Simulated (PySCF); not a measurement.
C$_{7}$H$_{11}$O$_{2}$ (SMILES CC(C)(C)C(O)=C[C]=O), doublet, at a GFN2-xTB geometry (in this run its highest filled SCF level lies above zero, so its values depend strongly on the basis, on diffuse functions most of all); SVWN5/STO-3G run with PySCF.

Input for PySCF:
```python
from pyscf import gto, scf, dft

mol = gto.M(
    atom='''
C    -2.16952056   -0.96371238    0.07569488
C    -1.25439969    0.27222208    0.18296405
C    -1.54327689    1.00334319    1.50898963
C    -1.58299122    1.21910886   -0.97253139
C     0.18526337   -0.16518489    0.15311614
O     0.63958026   -1.02179992    1.13698647
C     1.13483401    0.21623438   -0.80453195
C     2.39937829   -0.17981805   -0.82337117
O     3.52317864   -0.50335577   -0.87960940
H    -3.21338014   -0.65910296    0.09842768
H    -1.98130486   -1.48850574   -0.85819613
H    -2.00572333   -1.66105997    0.89543191
H    -0.90692985    1.88084708    1.59864473
H    -1.36368815    0.36446254    2.37198138
H    -2.58227117    1.32346200    1.54023902
H    -1.42368423    0.73250252   -1.93159492
H    -0.97587916    2.11955417   -0.92186767
H    -2.62843824    1.51399166   -0.91415755
H    -0.08361825   -1.22081330    1.74040083
H     0.84712260    0.88274860   -1.60030702
''',
    basis='sto-3g',
    spin=1,
    verbose=4,
)

mf = dft.UKS(mol)
mf.xc = 'lda,vwn'
mf.diis_space = 20
mf.kernel()
```

The log (banner, timings and long lists left out):

```
PySCF version 2.14.0

[INPUT] verbose = 4
[INPUT] num. atoms = 20
[INPUT] num. electrons = 69
[INPUT] charge = 0
[INPUT] spin (= nelec alpha-beta = 2S) = 1
[INPUT] symmetry False subgroup None
[INPUT] Mole.unit = angstrom
[INPUT] Symbol           X                Y                Z      unit          X                Y                Z       unit  Magmom
[...]
nuclear repulsion = 448.301712454383
number of shells = 38
number of NR pGTOs = 168
number of NR cGTOs = 56
basis = sto-3g
ecp = {}

******** <class 'pyscf.dft.uks.UKS'> ********
method = UKS
initial guess = minao
damping factor = 0
level_shift factor = 0
DIIS = <class 'pyscf.scf.diis.CDIIS'>
diis_start_cycle = 1
diis_space = 20
diis_damp = 0
SCF conv_tol = 1e-09
SCF conv_tol_grad = None
SCF max_cycles = 50
direct_scf = True
direct_scf_tol = 1e-13
number electrons alpha = 35  beta = 34
XC library pyscf.dft.libxc version 7.1.2
    S. Lehtola, C. Steigemann, M. J. T. Oliveira, and M. A. L. Marques,  SoftwareX 7, 1–5 (2018)
XC functionals = lda,vwn
    P. A. M. Dirac,  Math. Proc. Cambridge Philos. Soc. 26, 376 (1930)
    F. Bloch,  Z. Phys. 57, 545 (1929)
    S. H. Vosko, L. Wilk, and M. Nusair,  Can. J. Phys. 58, 1200 (1980)
radial grids:
    Treutler-Ahlrichs [JCP 102, 346 (1995); DOI:10.1063/1.469408] (M4) radial grids

becke partition: Becke, JCP 88, 2547 (1988); DOI:10.1063/1.454033
pruning grids: <function nwchem_prune>
grids dens level: 3
symmetrized grids: False
atomic radii adjust function: <function treutler_atomic_radii_adjust>
small_rho_cutoff = 0
Set gradient conv threshold to 3.16228e-05
tot grids = 234880
init E= -415.809664430011

cycle= 1 E= -414.521004851708  delta_E= 1.29  |g|= 0.503  |ddm|= 4.22
cycle= 2 E= -413.691565689086  delta_E= 0.829  |g|= 1.21  |ddm|= 2.49
cycle= 3 E= -414.629052006929  delta_E= -0.937  |g|= 0.252  |ddm|= 2.23
cycle= 4 E= -414.509140811568  delta_E= 0.12  |g|= 0.363  |ddm|= 1.93
cycle= 5 E= -414.669138911806  delta_E= -0.16  |g|= 0.129  |ddm|= 1.88
cycle= 6 E= -414.682085310634  delta_E= -0.0129  |g|= 0.0348  |ddm|= 0.202
cycle= 7 E= -414.682975456292  delta_E= -0.00089  |g|= 0.0196  |ddm|= 0.0668
cycle= 8 E= -414.683241295982  delta_E= -0.000266  |g|= 0.00313  |ddm|= 0.0276
cycle= 9 E= -414.683249409208  delta_E= -8.11e-06  |g|= 0.00139  |ddm|= 0.00739
cycle= 10 E= -414.683250326447  delta_E= -9.17e-07  |g|= 0.000635  |ddm|= 0.00211
cycle= 11 E= -414.683250574384  delta_E= -2.48e-07  |g|= 7.38e-05  |ddm|= 0.000915
cycle= 12 E= -414.683250577208  delta_E= -2.82e-09  |g|= 3.46e-05  |ddm|= 0.000136
cycle= 13 E= -414.683250577987  delta_E= -7.79e-10  |g|= 4.88e-06  |ddm|= 5.77e-05
Extra cycle  E= -414.683250577973  delta_E= 1.43e-11  |g|= 6.8e-06  |ddm|= 2.32e-05
converged SCF energy = -414.683250577973  <S^2> = 0.75306635  2S+1 = 2.003064
```
